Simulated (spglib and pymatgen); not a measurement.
Space group P6₃/mmc (No. 194); a = 6.261 Å, b = 6.261 Å, c = 5.678 Å, α = 90.00°, β = 90.00°, γ = 120.00°

| atom | site | symmetry | x | y | z |
|---|---|---|---|---|---|
| La | 2d | -6m2 | 0.6667 | 0.3333 | 0.2500 |
| V | 2a | -3m. | 0.0000 | 0.0000 | 0.0000 |
| Ge | 6h | mm2 | 0.1943 | 0.3885 | 0.2500 |

### Question
Do the factor-group analysis of the Γ-point phonons.

### Answer
Point group 6/mmm, 10 atoms in the primitive cell, 30 modes. Γ = A1g + A2g + 2B1g + E1g + 3E2g + 3A2u + B1u + 2B2u + 4E1u + 2E2u. Acoustic: A2u + E1u. IR active: 2A2u + 3E1u. Raman active: A1g + E1g + 3E2g. Silent: A2g + 2B1g + B1u + 2B2u + 2E2u. (Labels as in phonopy's character tables, standard setting.)

The structure is the DFT-relaxed one (GGA, GGA+U or r2SCAN) of Materials Project entry mp-1078802. Worked out with spglib and pymatgen to 0.01 Å.
